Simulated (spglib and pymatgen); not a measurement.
**SmHgPd in P-62m**

```cif
data_Hg3Pd3Sm3
_chemical_formula_sum 'Sm3 Hg3 Pd3'
_space_group_name_H-M_alt 'P-62m'
_space_group_IT_number 189
_space_group_name_Hall 'P -6 -2'
_cell_length_a 7.75935
_cell_length_b 7.75935
_cell_length_c 3.84428
_cell_angle_alpha 90.000
_cell_angle_beta 90.000
_cell_angle_gamma 120.000
loop_
_atom_site_label
_atom_site_type_symbol
_atom_site_symmetry_multiplicity
_atom_site_Wyckoff_symbol
_atom_site_fract_x
_atom_site_fract_y
_atom_site_fract_z
_atom_site_occupancy
Sm1 Sm 3 g 0.39754 0.39754 0.50000 1
Hg1 Hg 3 f 0.00000 0.26797 0.00000 1
Pd1 Pd 1 b 0.00000 0.00000 0.50000 1
Pd2 Pd 2 c 0.33333 0.66667 0.00000 1
```

Task: Decompose the zone-centre vibrations into irreducible representations and say which are IR or Raman active.

Result: Point group -6m2, 9 atoms in the primitive cell, 27 modes. Γ = 2A1' + 2A2' + 7E' + A1'' + 4A2'' + 2E''. Acoustic: E' + A2''. IR active: 6E' + 3A2''. Raman active: 2A1' + 6E' + 2E''. Silent: 2A2' + A1''. (Labels as in phonopy's character tables, standard setting.)

Task: Can this crystal be polar, piezoelectric or chiral, and how many independent tensor components has it?

Result: 
| Item | Result |
|---|---|
| Point group | -6m2 |
| Centre of inversion | no |
| Chiral (Sohncke) group | no |
| Spontaneous polarisation | forbidden |
| Dielectric tensor | 2 independent; non-zero ε11, ε22, ε33 |
| Piezoelectric tensor | 1 independent; non-zero d11, d12, d26 |
| Elastic tensor | 5 independent; non-zero C11, C12, C13, C22, C23, C33, C44, C55, C66 |

(Cartesian frame: a along x, b in the xy plane; Voigt indices.)

Structure: Materials Project mp-567912, relaxed with DFT. Analysis: spglib and pymatgen, 0.01 Å.
